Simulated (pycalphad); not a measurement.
Computed with pycalphad from the COST 507 light-alloy database (1999), at 1 atm. These are 1990s assessments: newer ones move some temperatures and phases. Phase fractions are per mole of atoms.

Q: Give the equilibrium state of Sn-3.3Zn-92.6Al (at.%) at 417 °C.

A: FCC_A1, fraction 0.947, with 2.9 Zn, 97.0 Al at.%; LIQUID, fraction 0.053, with 10.3 Zn, 13.7 Al at.%.

Q: Give the equilibrium state of Sn-3.3Zn-92.6Al (at.%) at 97 °C.

A: 
```
T = 370.00 K, P = 101325 Pa, N = 1 mol of atoms
G = -11227 J/mol, H = 2023 J/mol, S = 35.81 J/(mol K)  (SER reference)
chemical potentials (J/mol): Sn -19169, Zn -15612, Al -10719
phase             fraction      x(Sn)      x(Zn)      x(Al)
FCC_A1              0.9424   5.83e-07     0.0174     0.9826
BCT_A5              0.0412     0.9958     0.0030     0.0012
HCP_ZN              0.0165   3.52e-05     0.9989     0.0011
```

FCC_A1 is fcc; HCP_ZN is hcp (Zn); BCT_A5 is bct (Sn).
